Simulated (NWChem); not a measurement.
```tsv
	SMILES	formula	geometry optimised at
A	O(C#N)[SiH2]C	C2H5NOSi	B3LYP/6-31G* (spherical d)
B	C1N=C[SiH2]O1	C2H5NOSi	B3LYP/6-31G* (spherical d)
C	O=C[SiH2][SiH3]	CH6OSi2	B3LYP/6-31G* (spherical d)
D	[Si@@H]1(CN=C1)O	C2H5NOSi	B3LYP/6-31G* (spherical d)
```

Q: Rank by dipole moment, lowest first, as NWChem gives it at r2SCAN/def2-SVP. Flexible species stand in one conformer each, which need not be the lowest.

A: B (0.76 D), D (1.63 D), C (2.03 D), A (4.89 D)
